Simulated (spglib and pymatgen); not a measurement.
Space group P4₂/mnm (No. 136); a = b = 7.458 Å, c = 6.756 Å, α = β = γ = 90.00°

```tsv
atom	site	symmetry	x	y	z
Hf	4f	m.2m	0.1529	0.1529	0.0000
Hf	4g	m.2m	0.1828	0.1828	0.5000
In	4d	-4..	0.0000	0.5000	0.2500
Pd	8j	..m	0.3702	0.3702	0.2201
```

Q: List all atoms of the conventional cell.

A: 20 atoms, in fractional coordinates:

| atom | x | y | z |
|---|---|---|---|
| Hf | 0.1529 | 0.1529 | 0.0000 |
| Hf | 0.3471 | 0.6529 | 0.5000 |
| Hf | 0.6529 | 0.3471 | 0.5000 |
| Hf | 0.8471 | 0.8471 | 0.0000 |
| Hf | 0.1828 | 0.1828 | 0.5000 |
| Hf | 0.3172 | 0.6828 | 0.0000 |
| Hf | 0.6828 | 0.3172 | 0.0000 |
| Hf | 0.8172 | 0.8172 | 0.5000 |
| In | 0.0000 | 0.5000 | 0.2500 |
| In | 0.0000 | 0.5000 | 0.7500 |
| In | 0.5000 | 0.0000 | 0.2500 |
| In | 0.5000 | 0.0000 | 0.7500 |
| Pd | 0.1298 | 0.8702 | 0.2799 |
| Pd | 0.1298 | 0.8702 | 0.7201 |
| Pd | 0.3702 | 0.3702 | 0.2201 |
| Pd | 0.3702 | 0.3702 | 0.7799 |
| Pd | 0.6298 | 0.6298 | 0.2201 |
| Pd | 0.6298 | 0.6298 | 0.7799 |
| Pd | 0.8702 | 0.1298 | 0.2799 |
| Pd | 0.8702 | 0.1298 | 0.7201 |

Coordinates from mp-1212691 of the Materials Project (computed, not measured). By spglib and pymatgen, symprec 0.01 Å.
